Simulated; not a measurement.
**Bi3B4As (ordered alloy, started on the zincblende lattice) (P-43m): excitons and absorption by GW and BSE**

How strongly are electron and hole bound in Bi3B4As (ordered alloy, started on the zincblende lattice) (P-43m), and what does that do to ε₂?

Main program and level: unnamed code; G0W0 and the Bethe-Salpeter equation on PBE, plane waves, PAW.

## (1) Starting point

Symmetry: P-43m, No. 215, cubic system. Conventional cell: a = 5.337 Å, b = 5.337 Å, c = 5.337 Å, α = 90.00°, β = 90.00°, γ = 90.00°. Nearest to As lie 4 B at 2.15 Å. B has 1 As at 2.15 Å and 3 Bi at 2.37 Å nearest. Bi has 4 B at 2.37 Å nearest. It derives from As1B4Bi3. Farther neighbours are not listed.

The structure was relaxed with PBE. The runs that relaxed it are not among those shown. Spin-orbit coupling is left out unless a step names it. The default PAW set here is soft_2. Its files were made with PBE.

## (2) The shift of the conduction bands

Now the one-shot GW correction: screening in the RPA, then the self-energy of the levels asked for.

This step: G0W0 on PBE, plane waves, PAW.

The input, input.yaml:

```yaml
crystal:
  lattice:
    - [5.3370422252, 0.0, 0.0]
    - [0.0, 5.3370422252, 0.0]
    - [0.0, 0.0, 5.3370422252]
  atoms:
    - { symbol: As, position: [0.0, 0.0, 0.0] }
    - { symbol: B, position: [0.7670308188, 0.7670308188, 0.7670308188] }
    - { symbol: Bi, position: [0.5, 0.5, 0.0] }
    - { symbol: B, position: [0.2329691812, 0.2329691812, 0.7670308188] }
    - { symbol: Bi, position: [0.5, 0.0, 0.5] }
    - { symbol: B, position: [0.2329691812, 0.7670308188, 0.2329691812] }
    - { symbol: Bi, position: [0.0, 0.5, 0.5] }
    - { symbol: B, position: [0.7670308188, 0.2329691812, 0.2329691812] }
kpoints:
  mp_grid: { grid: [2, 2, 2] }
hamiltonian:
  xc: pbe
scf:
  occupations: { method: fixed }
gw:
  n_empty_bands: 511
  ecut_chi: 130.0
  qp_bands: [v2, c2]
  qp_kpoints: band_edges
  screening: { model: contour_deformation }
```

Started as:

```bash
$ dft run input.yaml --threads 4 --pin off --max-ram 17510MiB --backend cpu --events-out ev --progress --plain --runs-dir out
```

Numbers of over 12 decimals in the logs are rounded to 6 here.

Log:

```text
Engine: dft, aarch64-unknown-linux-gnu
Pseudopotentials: kind: paw
Pseudopotential: As, paw, valence charge 15, recommended cutoff 420 eV (normal), As.paw
Pseudopotential: B, paw, valence charge 3, recommended cutoff 420 eV (normal), B.paw
Pseudopotential: Bi, paw, valence charge 15, recommended cutoff 420 eV (normal), Bi.paw
Functional definition: PBE
  parameter kappa = 0.804
  parameter beta = 0.066725
  exchange = pbe_x(kappa = kappa, mu = beta*pi^2/3)
  correlation = pbe_c(beta = beta)
Crystal: 8 atoms, lattice volume = 152.020 Å³
Basis set: ecut = 420 eV, 2945 PW (Γ)
Bands: 44, of which v1, the nominal top of the filled ones, is band 36 counted from 1 (35 counted from 0)
Symmetry: 24 space group operations
Space group: P-43m (ITA 215), of the structure as read, at distance tolerance 5.3e-5 Å
k-points: 4 of 8
Non-local potential: As, projectors of the file, l = 0: 2, l = 1: 2, l = 2: 3, l = 3: 1
Non-local potential: B, projectors of the file, l = 0: 2, l = 1: 2, l = 2: 1
Non-local potential: Bi, projectors of the file, l = 0: 2, l = 1: 2, l = 2: 2, l = 3: 2
PAW form: soft (Blöchl's): semilocal exchange-correlation on the pseudo side does not see the compensation charge
PAW one-centre angular grid: As, 590 points (default); XC on 64 Gauss nodes
PAW one-centre angular grid: B, 110 points (default); XC on 64 Gauss nodes
PAW one-centre angular grid: Bi, 590 points (default); XC on 64 Gauss nodes
Initial density: superposition of atomic densities (neutral atoms: chi_scale 0, normalization atom), corrected by the library's trained network
Initial wavefunctions: pseudopotential atomic-orbital guess
[...]
eigenvalues of the whole cell's RPA ε∞ on this k-mesh (on a slab, of 1 + 4πα/V) = 61.8888, 61.8888, 61.8888; static W/v taken at q = 0 is 0.016158
  bands read: the sum over 547 bands ends inside a degenerate multiplet in 2 slots, whose members it reads at an even weight; the widest, k=0: bands 547 to 549 (counted from 1) at 1/3 each
  gw.qp_kpoints: band_edges: 4 of 4 stored k-points solved, in 1 pass; an edge of the gap read off the rows below is read off those points alone
  `?` marks the rows in doubt; gw_qp.tsv's column doubts and the gw_qp event give each row's grounds
    ik  band        ε_KS         Σx   Σc(E_QP)       V_xc       Z   E_QP_lin       E_QP  E_QP is
     0    35     10.6432   -15.1215     0.8681   -13.9579  0.7546    10.3455    10.3476  root
     0    36     10.6432   -15.1215     0.8681   -13.9579  0.7546    10.3455    10.3476  root
     0    37     11.3929    -7.7374    -4.2645   -11.8994  0.7649    11.2907    11.2904  root
     0    38     11.3929    -7.7374    -4.2645   -11.8994  0.7649    11.2907    11.2904  root
     1    35      8.7205   -15.1166     1.5452   -13.1803  0.7387     8.3321     8.3294  root
     1    36      8.7205   -15.1166     1.5452   -13.1803  0.7387     8.3321     8.3294  root
     1    37     11.5775    -7.9510    -4.1874   -12.0286  0.7645    11.4682    11.4678  root
     1    38     11.9045    -7.8979    -4.2887   -12.1165  0.7608    11.8346    11.8344  root
[...]
2    37     12.3843    -8.8305    -4.7016   -13.5511  0.7995    12.3993    12.4033  root ?
[...]
3    35      9.5793   -15.3104     1.3637   -13.5913  0.7506     9.2204     9.2239  root
     3    36      9.5793   -15.3104     1.3637   -13.5913  0.7506     9.2204     9.2239  root
     3    37     11.1214    -9.5545    -4.3049   -13.8517  0.7543    11.1137    11.1137  root
     3    38     11.4201    -9.9920    -4.4017   -14.4143  0.7515    11.4407    11.4407  root
[key lines of the parts left out:]
SCF converged after 7 iterations
Free energy (F): -42663.259014 eV
Fermi energy:    10.643166 eV
```

Run time: 50 s. Hardware: 4 threads of Arm Neoverse V1, shared host; peak memory 2.2 GiB.

In the SCF lines HF is the Harris–Foulkes energy and dr2 the Hartree energy of the density residual, in eV; the loop may stop once dr2 is under the threshold and the program's other checks hold. Hψ counts applications of the Hamiltonian.

Numbers from this step:

* bands summed: 547
* RPA ε∞ on this mesh (eigenvalues): 61.89, 61.89, 61.89
* plane waves in the screening matrix: 485
* q-points in the mesh: 8
* G0W0 gap on the mesh: 0.7661 eV
* k of the valence top: 0, 0, 0
* k of the conduction bottom: -0.5, -0.5, -0.5
* starting gap on the mesh: 0.4782 eV
* Z at the valence top: 0.7546
* Z at the conduction bottom: 0.7543
* least direct G0W0 gap on the computed points: 0.9427 eV

The gap on the mesh goes from 0.48 eV to 0.77 eV, a correction of +0.29 eV. Between the two edge states, bare exchange in place of the xc potential would open the gap by 5.46 eV, and correlation takes back 5.17 eV.

The least gap on the mesh changes by +0.288 eV and the levels at the start's least direct gap part by 0.193 eV; the latter is taken as a rigid shift (scissors) of the empty bands in the next step.

## (3) The Bethe-Salpeter equation

Optical absorption needs the electron-hole interaction, solved here in a basis of vertical transitions on the mesh. The screening is rebuilt for this mesh, statically, with 247 empty bands and 150 eV, which need not match the G0W0 run that gave the shift.

This step: Bethe-Salpeter equation with static RPA screening on PBE, plane waves, PAW.

Changes to input.yaml since step 2:

```diff
@@ -21,6 +21,14 @@
 gw:
-  n_empty_bands: 511
-  ecut_chi: 130.0
-  qp_bands: [v2, c2]
-  qp_kpoints: band_edges
-  screening: { model: contour_deformation }
+  n_empty_bands: 247
+  ecut_chi: 150
+  qp_bands: [v1, c1]
+  qp_kpoints: []
+  bse:
+    transition_bands: [v9, c6]
+    qp_source: scissors
+    spin: both
+    broadening: 0.1
+    e_max: 6
+    de: 0.05
+    n_excitons: 12
+    scissors: 0.193
```

Log:

```text
[...]
Crystal: 8 atoms, lattice volume = 152.020 Å³
Basis set: ecut = 420 eV, 2945 PW (Γ)
Bands: 44, of which v1, the nominal top of the filled ones, is band 36 counted from 1 (35 counted from 0)
Symmetry: 24 space group operations
[...]
k-points: 4 of 8
[...]
SCF iter   1: F=—  HF=-42663.263823 eV  |F-HF|=—  |Δ(HF+E_count)|=         —  Δρ=3.02e-3  dr2=1.97e-2  ethr=1.77e-3  ⟨swp⟩=4.5  Hψ=633  notcnv=0  defer=18
[...]
SCF iter   7: F=-42663.259014 eV  HF=-42663.259014 eV  |F-HF|=1.96e-8  |Δ(HF+E_count)|=   6.98e-8  Δρ=2.30e-6  dr2=1.00e-8  ethr=1.39e-10  ⟨swp⟩=4.0  Hψ=504  notcnv=0
SCF 1 converged in 7 iterations: F = -42663.259014 eV  dr2 = 1.00e-8
[...]
NSCF: frozen V_eff on 4 k-points
G₀W₀ screening: q 1/4
[... further progress lines ...]
BSE kernel: spin channel 1/2
BSE solve: spin channel 1/2
BSE kernel: spin channel 2/2
BSE solve: spin channel 2/2
[...]
SCF converged after 7 iterations
Free energy (F): -42663.259014 eV
[...]
Internal energy: -42663.259014 eV  (E = F + TS)
E sigma→0 (E₀):  -42663.259014 eV
Fermi energy:    10.643166 eV
[...]
--- Band table (eV) ---
  k-point 0: bands = [... 32 lower, 7.3594, 10.6432, 10.6432, 10.6432, 11.3929, 11.3929, 11.4624, 11.5975, ... 4 higher]
  k-point 1: bands = [... 32 lower, 7.9787, 7.9787, 8.7205, 8.7205, 11.5775, 11.9045, 13.3041, 13.4677, ... 4 higher]
  k-point 2: bands = [... 32 lower, 8.4994, 8.4994, 9.0443, 9.6053, 12.3843, 12.5386, 13.2575, 13.2575, ... 4 higher]
  k-point 3: bands = [... 32 lower, 9.3353, 9.3353, 9.5793, 9.5793, 11.1214, 11.4201, 11.4201, 11.4201, ... 4 higher]
--- G₀W₀: static screening alone, 8 q-points, 247 empty bands' worth ---
[...]
no quasiparticle row is asked (gw.qp_kpoints: []): no self-energy is formed
--- BSE, the full Hamiltonian: transition bands 28..42 (1-based), QP source scissors Δ = 0.1930 eV, η = 0.1000 eV ---
  direct gap over the transition bands E_g = 0.9428 eV
  independent-particle ε₂ (isotropic): the first peak in photon energy that reaches 0.5 of the largest value on the photon grid stands at 1.0000 eV
  singlet: D = 486 transitions (at most N_k N_v N_c = 8·9·7), matrices of 0.16 MB by symmetry, their asymmetry as assembled 1.58e-12
    solver: dense (486 poles)
    ε₂ (isotropic): the first peak in photon energy that reaches 0.5 of the largest value on the photon grid stands at 1.0000 eV
    lowest excitons Ω (binding E_g − Ω): Ω1 = 0.9067 eV (0.0361 eV) Ω2 = 0.9067 eV (0.0361 eV) Ω3 = 0.9067 eV (0.0361 eV)
  triplet (exchange-off; dark — its exciton energies are the physical product): D = 486 transitions (at most N_k N_v N_c = 8·9·7), matrices of 0.16 MB by symmetry, their asymmetry as assembled 1.60e-12
    solver: dense (486 poles)
[...]
```

Run time: 14 s. Hardware: 4 threads; peak memory 1 GiB; 54 s of CPU time.

Numbers from this step:

```
RPA ε∞ on this mesh (eigenvalues)                              : 61.73, 61.73, 61.73
lowest singlet exciton                                         : 0.9067 eV
binding of the lowest state below the direct gap               : 0.03610 eV
first strong exciton (over a fiftieth of the strongest listed) : 1.011 eV
direct gap of the transition levels                            : 0.9428 eV
transitions in the window                                      : 486
lowest triplet exciton                                         : 0.8728 eV
triplet binding                                                : 0.07000 eV
```

The binding is 0.58 times the screened Coulomb term of one mesh cell (0.06 eV), so it is not shown settled.

The lowest singlet stands at 0.907 eV, 0.036 eV under the least direct gap on its mesh.

Singlet. Exciton lines, with heights relative to the strongest:

```tsv
position (eV)	lines merged	label	weight, relative
0.907	3	binding 0.036 eV	0.0
0.951	3	0.008 eV above the gap	1.9
1.011	3	0.069 eV above the gap	100
1.123	3	0.180 eV above the gap	0.0
```

Labels count from the least direct gap. A state built on deeper or higher bands can be bound though it lies near or above that gap.

The ε₂ has structure finer than the step of the table below, so its rows give means over 0.2 eV, whole bins alone (the curve runs from 0 to 6 eV). Peaks (eV: height): BSE xx=yy=zz 1.00: 168, 2.30: 54.2, 3.80: 49.2; no interaction, no local fields xx=yy=zz 1.00: 172, 2.25: 57.2, 4.20: 53.9.

Lorentzian half-width 0.1 eV; transition window only. Limits: finite bands, cutoff and mesh; mesh may overstate the screening; no spin-orbit coupling; coarse k mesh; exciton not shown settled in the k mesh. Table of ε₂ by photon energy; means over each step:

```tsv
photon energy (eV)	BSE xx=yy=zz	no interaction, no local fields xx=yy=zz
0.2	1.54	1.57
0.4	3.96	4.02
0.6	9.89	10.0
0.8	37.2	37.5
1.0	132	135
1.2	45.1	47.2
1.4	12.9	13.2
1.6	8.32	8.01
1.8	12.9	11.0
2.0	39.5	32.4
2.2	41.2	45.8
2.4	30.7	29.5
2.6	9.70	8.98
2.8	10.2	8.16
3.0	29.2	21.7
3.2	25.4	24.0
3.4	31.6	29.6
3.6	21.6	19.3
3.8	41.7	41.6
4.0	34.1	40.5
4.2	34.0	51.3
4.4	24.4	37.4
4.6	10.0	15.8
4.8	9.57	15.2
5.0	7.90	14.7
5.2	6.50	10.1
5.4	3.13	5.01
5.6	3.12	4.70
5.8	4.07	3.79
```

## (4) Results

```
direct gap of the transition levels                            : 0.943 eV
lowest singlet exciton                                         : 0.907 eV (not shown settled in the k mesh)
binding of the lowest state below the direct gap               : 0.036 eV (not shown settled in the k mesh)
first strong exciton (over a fiftieth of the strongest listed) : 1.011 eV (not shown settled in the k mesh)
lowest triplet exciton                                         : 0.873 eV (not shown settled in the k mesh)
BSE settings                                                   : 2×2×2 mesh, bands v9 to c6, scissors 0.193 eV, screening to 150 eV, broadening 0.1 eV
known limits                                                   : not at the basis limit; mesh may overstate the screening; no spin-orbit coupling; coarse k mesh
```

**Reading.** The lowest singlet lies at 0.907 eV, 0.036 eV below the direct gap of 0.943 eV; it is dark (under 2 % of the strongest listed), and the first strong state is at 1.011 eV, above the gap. The lowest triplet lies 34 meV below the lowest singlet, which need not be its partner. Averaged over the axes and within the window, the tallest peak of ε₂ lies at 1.0 eV without the electron-hole interaction and at 1.0 eV with it (not always the same feature), and its height goes from 172 to 168; the share of the area under ε₂ that lies below the direct gap goes from 9 % (broadening alone) to 9 %. One cell of this mesh carries a screened Coulomb term of about 0.06 eV (Madelung constant of a cube times e² over ε∞ and the supercell's size), and the binding is 0.58 times that, so much of it may be the mesh's own, and it is not shown settled. A rigid shift treats all transitions alike. In the G0W0 table the openings from the upper filled bands to the empty bands at the same k run from +0.19 to +0.38 eV (median +0.32), where the shift is +0.19 eV, so peaks stand off by such differences. Screening is static and electronic alone, with no phonons, and the spectrum holds only transitions inside the band window. The 2×2×2 mesh is coarse for this cell (its supercell is 11 Å along the shortest edge). The RPA ε∞ on it, from the PBE start, is 61.89; such meshes misread the long-range screening, most where the gap is narrow. Where an edge is built on 6p states of lead, bismuth or thallium, scalar-relativistic gaps usually stand too wide, by a few tenths to over one eV. The RPA ε∞ on this mesh reaches over 25; with a narrow direct gap a coarse mesh can overstate it, and the correction is then too small. The many-body steps are scalar-relativistic: spin-orbit coupling is not in them.

[Paths, hosts, dates, memory and timing lines, banners, echoed tables and standing remarks are left out of the program output.]

[Logs are printed without paths, hosts, clocks, repeated set-up lines and the standing remarks that a program may print on its own settings, such as how far it seeks lower states.]

[Runs of the session that timed out or met a known fault of the program may be left out.]

[Cells called generated may have been cut or substituted from an entry of the Crystallography Open Database or the Materials Project.]

[Hosts, paths, dates, database ids (printed as entryN), source tags and the programs' standing remarks are cut or masked in the printed files.]
